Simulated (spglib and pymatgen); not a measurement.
# Li6Br3N structure problem

Space group C2/m (No. 12); a = 8.387 Å, b = 8.083 Å, c = 6.817 Å, α = γ = 90.00°, β = 124.06°

```
atom  site  symmetry       x       y       z
----  ----  --------  ------  ------  ------
Li      4i         m  0.1452  0.0000  0.8553
Li      8j         1  0.1457  0.1766  0.2256
Br      4h         2  0.5000  0.2674  0.5000
Br      2b       2/m  0.0000  0.5000  0.0000
N       2a       2/m  0.0000  0.0000  0.0000
```

**Question.** Which reflections appear in the electron diffraction pattern down [010]?

**Answer.** one of each Friedel pair, out to 0.73 1/Å (kinematic intensities, thin crystal, no double diffraction; above 0.5 % of the strongest):

```json
[
 {"hkl": "200", "g (1/Å)": "0.288", "d (Å)": "3.474", "I (%)": "81"},
 {"hkl": "2 0 -2", "g (1/Å)": "0.307", "d (Å)": "3.260", "I (%)": "100"},
 {"hkl": "002", "g (1/Å)": "0.354", "d (Å)": "2.824", "I (%)": "45"},
 {"hkl": "201", "g (1/Å)": "0.414", "d (Å)": "2.416", "I (%)": "7.3"},
 {"hkl": "2 0 -3", "g (1/Å)": "0.440", "d (Å)": "2.272", "I (%)": "7.4"},
 {"hkl": "4 0 -2", "g (1/Å)": "0.478", "d (Å)": "2.092", "I (%)": "70"},
 {"hkl": "4 0 -1", "g (1/Å)": "0.499", "d (Å)": "2.006", "I (%)": "4.8"},
 {"hkl": "003", "g (1/Å)": "0.531", "d (Å)": "1.882", "I (%)": "5.0"},
 {"hkl": "202", "g (1/Å)": "0.568", "d (Å)": "1.761", "I (%)": "41"},
 {"hkl": "400", "g (1/Å)": "0.576", "d (Å)": "1.737", "I (%)": "21"},
 {"hkl": "2 0 -4", "g (1/Å)": "0.597", "d (Å)": "1.676", "I (%)": "28"},
 {"hkl": "4 0 -4", "g (1/Å)": "0.613", "d (Å)": "1.630", "I (%)": "29"},
 {"hkl": "401", "g (1/Å)": "0.691", "d (Å)": "1.448", "I (%)": "1.1"},
 {"hkl": "004", "g (1/Å)": "0.708", "d (Å)": "1.412", "I (%)": "24"},
 {"hkl": "6 0 -3", "g (1/Å)": "0.717", "d (Å)": "1.395", "I (%)": "0.6"},
 {"hkl": "6 0 -2", "g (1/Å)": "0.727", "d (Å)": "1.375", "I (%)": "17"}
]
```

Structure: Materials Project mp-34326, relaxed with DFT. Analysis: spglib and pymatgen, 0.01 Å.
